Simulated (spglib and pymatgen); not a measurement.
Space group C2/m (No. 12); a = 9.8630 Å, b = 3.9286 Å, c = 10.2977 Å, α = 90.00°, β = 106.51°, γ = 90.00°

| atom | site | symmetry | x | y | z |
|---|---|---|---|---|---|
| Eu | 4i | m | 0.2207 | 0.0000 | 0.2019 |
| Ti | 4i | m | 0.3808 | 0.0000 | 0.5646 |
| Cl | 4i | m | 0.3881 | 0.5000 | 0.0972 |
| O | 4i | m | 0.1494 | 0.5000 | 0.2620 |
| O | 4i | m | 0.4236 | 0.0000 | 0.3807 |
| O | 4i | m | 0.1669 | 0.0000 | 0.4404 |

Problem. Decompose the zone-centre vibrations into irreducible representations and say which are IR or Raman active.

Solution. Point group 2/m, 12 atoms in the primitive cell, 36 modes. Γ = 12Ag + 6Bg + 6Au + 12Bu. Acoustic: Au + 2Bu. IR active: 5Au + 10Bu. Raman active: 12Ag + 6Bg. Silent: none. (Labels as in phonopy's character tables, standard setting.)

Problem. Which tensor components does the point group allow?

Solution. 
```
Quantity                                                                                                     Value
------------------------  ----------------------------------------------------------------------------------------
Point group                                                                                                    2/m
Centre of inversion                                                                                            yes
Chiral (Sohncke) group                                                                                          no
Spontaneous polarisation                                                                                 forbidden
Dielectric tensor                                                       4 independent; non-zero ε11, ε22, ε33, ε13
Piezoelectric tensor                                                                                      all zero
Elastic tensor            13 independent; non-zero C11, C12, C13, C15, C22, C23, C25, C33, C35, C44, C46, C55, C66
```

(Cartesian frame: b along y, a along x; Voigt indices.)

The structure is the DFT-relaxed one (GGA, GGA+U or r2SCAN) of Materials Project entry mp-555860. (spglib and pymatgen; tolerance 0.01 Å.)
